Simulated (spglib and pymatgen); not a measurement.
## Cs3Sc2I9 in P6₃/mmc

Space group P6₃/mmc (No. 194); a = 8.5066 Å, b = 8.5066 Å, c = 21.3701 Å, α = 90.00°, β = 90.00°, γ = 120.00°

```json
[
 {"atom": "Cs", "site": "4f", "symmetry": "3m.", "x": "0.3333", "y": "0.6667", "z": "0.0695"},
 {"atom": "Cs", "site": "2b", "symmetry": "-6m2", "x": "0.0000", "y": "0.0000", "z": "0.2500"},
 {"atom": "Sc", "site": "4f", "symmetry": "3m.", "x": "0.6667", "y": "0.3333", "z": "0.1586"},
 {"atom": "I", "site": "12k", "symmetry": ".m.", "x": "0.3406", "y": "0.1703", "z": "0.0896"},
 {"atom": "I", "site": "6h", "symmetry": "mm2", "x": "0.5104", "y": "0.0208", "z": "0.2500"}
]
```

Task: List all atoms of the conventional cell.

Result: 28 atoms, in fractional coordinates:

```
atom       x       y       z
----  ------  ------  ------
Cs    0.3333  0.6667  0.0695
Cs    0.3333  0.6667  0.4305
Cs    0.6667  0.3333  0.5695
Cs    0.6667  0.3333  0.9305
Cs    0.0000  0.0000  0.2500
Cs    0.0000  0.0000  0.7500
Sc    0.3333  0.6667  0.6586
Sc    0.3333  0.6667  0.8414
Sc    0.6667  0.3333  0.1586
Sc    0.6667  0.3333  0.3414
I     0.1703  0.3406  0.5896
I     0.1703  0.3406  0.9104
I     0.1703  0.8297  0.5896
I     0.1703  0.8297  0.9104
I     0.3406  0.1703  0.0896
I     0.3406  0.1703  0.4104
I     0.6594  0.8297  0.5896
I     0.6594  0.8297  0.9104
I     0.8297  0.1703  0.0896
I     0.8297  0.1703  0.4104
I     0.8297  0.6594  0.0896
I     0.8297  0.6594  0.4104
I     0.0208  0.5104  0.7500
I     0.4896  0.5104  0.7500
I     0.4896  0.9792  0.7500
I     0.5104  0.0208  0.2500
I     0.5104  0.4896  0.2500
I     0.9792  0.4896  0.2500
```

Coordinates from mp-1213817 of the Materials Project (computed, not measured). Analysis: spglib and pymatgen, 0.01 Å.
